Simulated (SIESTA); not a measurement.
SIESTA 5.4.2, DFT, PBE, numerical atomic orbitals DZP, PseudoDojo PBE standard norm-conserving (rewritten from UPF to PSML): HgI2, atoms displaced (from the phase in space group 36, mp-23173) (I4Hg2), 6 atoms. Basis and mesh were picked for this test and aren't claimed converged.

```
Quantity                                                   Result
----------------------------  -----------------------------------
cell                          4.48, 4.48, 14.00 Å; 90, 90, 112.7°
distance to the nearest atom                       2.63 to 2.71 Å
task                                                          scf
k mesh                                                      6×6×2
PAO.BasisSize                                                 DZP
PAO.EnergyShift                                           0.01 Ry
MeshCutoff                                                 300 Ry
ElectronicTemperature                                       300 K
MaxSCFIterations                                              200
SCF.DM.Tolerance                                           0.0001
Diag.ParallelOverK                                           true
SolutionMethod                                   diagon (default)
Diag.Algorithm                       Divide-and-Conquer (default)
SCF.H.Tolerance                                0.001 eV (default)
k-points                                                       46
basis orbitals                                                 90
electrons                                                      68
real-space mesh                                         48×48×150
```

Settings of this run: SCF.Mixer.Method = linear, SCF.Mixer.Weight = 0.25, SCF.Mixer.History = 6, SCF.Mix = Hamiltonian, SCF.Mixer.Restart = 0, SCF.Mix.First = true; 2 ranks.

```tsv
iteration	FreeEng (eV)	dDmax	dHmax (eV)
1	-10405.731391	1.660285	42.153110
2	-10464.170213	1.032378	9.309951
3	-10466.177423	0.211611	4.067473
4	-10466.555246	0.088047	1.999825
5	-10466.642124	0.040324	1.049665
6	-10466.664320	0.019215	0.576719
7	-10466.670661	0.009340	0.329816
8	-10466.672732	0.004839	0.196057
9	-10466.673510	0.003390	0.122763
10	-10466.673839	0.002373	0.083474
11	-10466.673991	0.001666	0.057901
12	-10466.674066	0.001174	0.040766
13	-10466.674103	0.000830	0.029025
14	-10466.674122	0.000590	0.020830
15	-10466.674132	0.000421	0.015036
16	-10466.674138	0.000302	0.010900
17	-10466.674140	0.000229	0.007926
18	-10466.674142	0.000173	0.005776
19	-10466.674143	0.000130	0.004217
20	-10466.674143	0.000097	0.003083
21	-10466.674143	0.000073	0.002256
22	-10466.674143	0.000054	0.001653
23	-10466.674143	0.000040	0.001211
24	-10466.674143	0.000030	0.000889
```

It converged after 24 SCF iterations.

The cycle is slow. Which setting should be changed?

One answer among several that fit: SCF.Mixer.Method = Broyden (11 SCF iterations) or SCF.Mixer.Method = Pulay (12 SCF iterations), all else kept. The first change moves the result by: energy equal as printed, forces (largest component) 0.23 meV/Å, pressure under 0.001 GPa. Counts are of single runs.
